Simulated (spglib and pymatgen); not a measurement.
```
Er2AlFe3
1.0
    2.61225     1.50818     4.29631
   -2.61225     1.50818     4.29631
    0.00000    -3.01637     4.29631
Er Al Fe
2 1 3
Direct
  0.62237   0.62237   0.62237
  0.37763   0.37763   0.37763
  0.00000   0.00000   0.00000
  0.50000   0.00000   0.00000
  0.00000   0.50000   0.00000
  0.00000   0.00000   0.50000
```

Q: Give the reciprocal lattice vectors (with 2π) and the volume of the Brillouin zone.

A: rows in 1/Å:
```
 1.2026   0.6943   0.4875
-1.2026   0.6943   0.4875
 0.0000  -1.3887   0.4875
```

Zone volume 2.442 Å⁻³.

Q: How many irreducible k-points remain of a Γ-centred 10×10×10 mesh, with time reversal?

A: 116 of 1000.

The structure is the DFT-relaxed one (GGA, GGA+U or r2SCAN) of Materials Project entry mp-1225058. By spglib and pymatgen, symprec 0.01 Å.
